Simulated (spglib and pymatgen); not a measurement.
```cif
data_Co4Sb8Tb20
_chemical_formula_sum 'Tb20 Co4 Sb8'
_space_group_name_H-M_alt 'Pnma'
_space_group_IT_number 62
_space_group_name_Hall '-P 2ac 2n'
_cell_length_a 12.21478
_cell_length_b 8.76867
_cell_length_c 7.94457
_cell_angle_alpha 90.000
_cell_angle_beta 90.000
_cell_angle_gamma 90.000
loop_
_space_group_symop_operation_xyz
  'x, y, z'
  '-x, -y, -z'
  '-x+1/2, -y, z+1/2'
  'x+1/2, y, -z+1/2'
  'x+1/2, -y+1/2, -z+1/2'
  '-x+1/2, y+1/2, z+1/2'
  '-x, y+1/2, -z'
  'x, -y+1/2, z'
loop_
_atom_site_label
_atom_site_type_symbol
_atom_site_symmetry_multiplicity
_atom_site_Wyckoff_symbol
_atom_site_fract_x
_atom_site_fract_y
_atom_site_fract_z
_atom_site_occupancy
Tb1 Tb 4 c 0.20230 0.25000 0.84619 1
Tb2 Tb 4 c 0.00221 0.75000 0.45284 1
Tb3 Tb 4 c 0.30649 0.25000 0.37749 1
Tb4 Tb 8 d 0.06468 0.03586 0.17810 1
Co1 Co 4 c 0.00997 0.75000 0.06510 1
Sb1 Sb 8 d 0.32744 0.00781 0.07099 1
```

### Question
Do the factor-group analysis of the Γ-point phonons.

### Answer
Point group mmm, 32 atoms in the primitive cell, 96 modes. Γ = 14Ag + 10B1g + 14B2g + 10B3g + 10Au + 14B1u + 10B2u + 14B3u. Acoustic: B1u + B2u + B3u. IR active: 13B1u + 9B2u + 13B3u. Raman active: 14Ag + 10B1g + 14B2g + 10B3g. Silent: 10Au. (Labels as in phonopy's character tables, standard setting.)

Coordinates from mp-510592 of the Materials Project (computed, not measured). (spglib and pymatgen; tolerance 0.01 Å.)
